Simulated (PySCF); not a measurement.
A run for PySCF: R-B3LYP/6-31G* on C4H8 (SMILES C=CCC), a point of a torsion scan.

```python
from pyscf import gto, scf, dft, mp
from pyscf.data.elements import chemcore

mol = gto.M(
    atom='''
    C     1.63374292    1.40572730   -0.60415513
    C     0.72000015    0.46481433   -0.46068305
    C    -0.10899337    0.26223769    0.76872228
    C    -1.55502822   -0.08805143    0.42783927
    H     1.82942881    2.12847214    0.17153750
    H     2.22156750    1.50115497   -1.50129975
    H     0.54670010   -0.25028162   -1.25503780
    H     0.32458273   -0.56095258    1.34710567
    H    -0.07456984    1.15796561    1.39166757
    H    -2.13506647   -0.24016159    1.33518195
    H    -1.59745559   -0.99968899   -0.16438865
    H    -2.01515225    0.71478577   -0.14439689
    ''',
    basis='6-31g*',
    cart=True,
    charge=0, spin=0, verbose=3, max_memory=1800)
mf = dft.RKS(mol, xc='b3lyp')
mf.conv_tol = 1e-8
mf.max_cycle = 100
mf.kernel()
if not mf.converged:
    mf = mf.newton().run(mf.mo_coeff, mf.mo_occ)
```

It printed:

```
converged SCF energy = -157.219340606482
```

The run converged.

Cost: roughly 4 core-seconds.
